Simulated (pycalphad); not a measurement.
All values are pycalphad results on the COST 507 light-alloy database (1999) (1 atm), not direct measurements. The data set is of 1999 and partly superseded. Phase fractions are per mole of atoms. Diffusion is slow at the low end, where real alloys seldom reach equilibrium.

### Question
Give the equilibrium state of Zn-1Al (at.%) at 300 K.

### Answer
hcp (Zn), fraction 0.990, with 0.02 Al at.%; fcc, fraction 0.010, with 99.44 Al at.%.
